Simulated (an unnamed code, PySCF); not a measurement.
Wanted: the gas-phase enthalpy of formation of FC1=C(F)OC1 [3,4-difluoro-2H-oxete] at 298 K. Reaction (SMILES): FC1=C(F)OC1 [3,4-difluoro-2H-oxete] + 5 C (CH4) + O (H2O) → C=C (C2H4) [ethene] + CC (C2H6) + 2 CF (CH3F) [fluoromethane] + 2 CO (CH4O) [methanol]; bond separation energy.

Geometries: B3LYP-D3(BJ)/def2-TZVP minima from the unnamed code, one conformer each, not searched for the lowest. Cores are frozen in the correlated levels unless marked. UHF or UKS for open shells. No spin-orbit coupling. Non-relativistic. Basis-set limits of correlation are two-point, X^-3; Hartree-Fock from the larger set. [CCSD(T)-MP2]/basis is that difference in the basis named. Thermal terms are rigid-rotor harmonic-oscillator values from B3LYP-D3(BJ) frequencies (unnamed code or PySCF) at 298.15 K and 1 atm. 1 Eh = 627.5095 kcal/mol. PBE is always shown; the other two functionals were drawn at random. The atomisation route leaves out scalar relativity and anharmonic zero-point terms, the atoms' spin-orbit terms, and in the frozen-core level the core correlation. Atomic data: G2/97 table in ASE.

Tabulated enthalpies of formation of the partners: C (CH4) -17.8 kcal/mol, ATcT 1.112; C=C (C2H4) 12.6 kcal/mol, ATcT 1.112; CC (C2H6) -20.0 kcal/mol, ATcT 1.112; CF (CH3F) -56.5 kcal/mol, ATcT 1.112; CO (CH4O) -48.0 kcal/mol, ATcT 1.112; O (H2O) -57.8 kcal/mol, ATcT 1.112.

```csv
level,computed ΔH of the reaction (kcal/mol),ΔHf by atomisation and measured atoms (kcal/mol)
PBE/def2-TZVPD (unnamed code),9.0,-118.1
r2SCAN-D4/def2-TZVPD (unnamed code + dftd4),7.9,-80.9
B3LYP-D3(BJ)/def2-TZVPD (unnamed code + dftd3),0.6,-69.9
"RI-MP2/CBS(cc-pVTZ,cc-pVQZ)+[CCSD(T)-MP2]/cc-pVTZ (unnamed code)",1.9,-71.8
```

Derive ΔHf from the reaction at each level, and compare how far the levels part by the two routes.


The partners sum to -69.6 kcal/mol (products minus other reactants), so ΔHf = (-69.6 - ΔH):
- PBE/def2-TZVPD: -78.6
- r2SCAN-D4/def2-TZVPD: -77.5
- B3LYP-D3(BJ)/def2-TZVPD: -70.2
- RI-MP2/CBS(cc-pVTZ,cc-pVQZ)+[CCSD(T)-MP2]/cc-pVTZ: -71.5
All levels span 8.4 kcal/mol by the reaction and 48.2 by atomisation; without PBE they span 7.3 and 11.0. The target has no sound value in the tables used.
